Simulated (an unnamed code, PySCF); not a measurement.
Reaction (SMILES): C=C/C=C\C + 6 [H][H] (H2) → 5 C (CH4)
Geometries: B3LYP-D3(BJ)/def2-TZVP minima from the unnamed code, one conformer each, not searched for the lowest. Unstable Hartree-Fock reference: C=C/C=C\C.

Quantity: energy of full hydrogenation (enthalpy at 298 K, with B3LYP-D3(BJ) rigid-rotor harmonic-oscillator terms from PySCF), in kcal/mol. Correlated levels leave the core frozen unless marked. Spin-orbit coupling is left out. Non-relativistic. CBS marks a two-point X^-3 extrapolation of the correlation energy; Hartree-Fock from the larger set. The bracket is a focal-point correction in the basis named.

```tsv
level	program	energy of full hydrogenation (kcal/mol)
HF-D4/def2-TZVPD	PySCF + dftd4	[?]
PBE-D3(BJ)/def2-TZVPD	unnamed code + dftd3	-107.0
revPBE-D3(BJ)/def2-TZVPD	unnamed code + dftd3	-100.5
revPBE/def2-TZVPD	unnamed code	-105.9
B3LYP-D4/def2-TZVPD	unnamed code + dftd4	[?]
TPSSh-D3(BJ)/def2-TZVPD	PySCF + dftd3	-105.7
CAM-B3LYP-D3(BJ)/def2-TZVPD	unnamed code + dftd3	-115.7
LC-wPBE-D4/def2-TZVPD	unnamed code + dftd4	[?]
B2GP-PLYP-D4/def2-TZVPD	unnamed code + dftd4	-110.1
B2GP-PLYP/def2-TZVPD	unnamed code	-111.4
B2PLYP/def2-TZVPD	unnamed code	-110.2
SCS-MP2/STO-3G	unnamed code	-131.8
SCS-MP2/cc-pVDZ	unnamed code	-111.5
SCS-MP2/cc-pVTZ	unnamed code	-111.0
RI-MP2/CBS(cc-pVTZ,cc-pVQZ)+[CCSD(T)-MP2]/cc-pVTZ	unnamed code	-109.8
```

### Question
Complete the blanks.

### Answer

- HF-D4/def2-TZVPD, energy of full hydrogenation (kcal/mol): -115.6
- B3LYP-D4/def2-TZVPD, energy of full hydrogenation (kcal/mol): -107.6
- LC-wPBE-D4/def2-TZVPD, energy of full hydrogenation (kcal/mol): -121.5
